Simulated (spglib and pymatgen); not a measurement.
## Mg₂V₂CuO₈ in P2₁/c

Space group P2₁/c (No. 14); a = 6.474 Å, b = 8.213 Å, c = 6.251 Å, α = γ = 90.00°, β = 115.95°

```csv
atom,site,symmetry,x,y,z
Mg,4e,1,0.2296,0.7503,0.1169
V,4e,1,0.2573,0.3739,0.3648
Cu,2d,-1,0.5000,0.0000,0.5000
O,4e,1,0.5086,0.2627,0.0016
O,4e,1,0.0025,0.7698,0.2598
O,4e,1,0.2545,0.0031,0.0811
O,4e,1,0.2743,0.4972,0.1443
```

### Question
List all atoms of the conventional cell.

### Answer
26 atoms, in fractional coordinates:

```
atom       x       y       z
----  ------  ------  ------
Mg    0.2296  0.7497  0.6169
Mg    0.2296  0.7503  0.1169
Mg    0.7704  0.2497  0.8831
Mg    0.7704  0.2503  0.3831
V     0.2573  0.1261  0.8648
V     0.2573  0.3739  0.3648
V     0.7427  0.6261  0.6352
V     0.7427  0.8739  0.1352
Cu    0.5000  0.0000  0.5000
Cu    0.5000  0.5000  0.0000
O     0.4914  0.7373  0.9984
O     0.4914  0.7627  0.4984
O     0.5086  0.2373  0.5016
O     0.5086  0.2627  0.0016
O     0.0025  0.7302  0.7598
O     0.0025  0.7698  0.2598
O     0.9975  0.2302  0.7402
O     0.9975  0.2698  0.2402
O     0.2545  0.0031  0.0811
O     0.2545  0.4969  0.5811
O     0.7455  0.5031  0.4189
O     0.7455  0.9969  0.9189
O     0.2743  0.0028  0.6443
O     0.2743  0.4972  0.1443
O     0.7257  0.5028  0.8557
O     0.7257  0.9972  0.3557
```

The structure is the DFT-relaxed one (GGA, GGA+U or r2SCAN) of Materials Project entry mp-1193941. Worked out with spglib and pymatgen to 0.01 Å.
